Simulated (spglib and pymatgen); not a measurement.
```cif
data_AgLuTe2
_chemical_formula_sum 'Lu1 Ag1 Te2'
_space_group_name_H-M_alt 'P3m1'
_space_group_IT_number 156
_space_group_name_Hall 'P 3 -2"'
_cell_length_a 4.38747
_cell_length_b 4.38747
_cell_length_c 7.39787
_cell_angle_alpha 90.000
_cell_angle_beta 90.000
_cell_angle_gamma 120.000
loop_
_atom_site_label
_atom_site_type_symbol
_atom_site_symmetry_multiplicity
_atom_site_Wyckoff_symbol
_atom_site_fract_x
_atom_site_fract_y
_atom_site_fract_z
_atom_site_occupancy
Lu1 Lu 1 a 0.00000 0.00000 0.58811 1
Ag1 Ag 1 b 0.33333 0.66667 0.00420 1
Te1 Te 1 c 0.66667 0.33333 0.82716 1
Te2 Te 1 b 0.33333 0.66667 0.37293 1
```

Task: Do the factor-group analysis of the Γ-point phonons.

Result: Point group 3m, 4 atoms in the primitive cell, 12 modes. Γ = 4A1 + 4E. Acoustic: A1 + E. IR active: 3A1 + 3E. Raman active: 3A1 + 3E. Silent: none. (Labels as in phonopy's character tables, standard setting.)

The structure is the DFT-relaxed one (GGA, GGA+U or r2SCAN) of Materials Project entry mp-1206851. By spglib and pymatgen, symprec 0.01 Å.
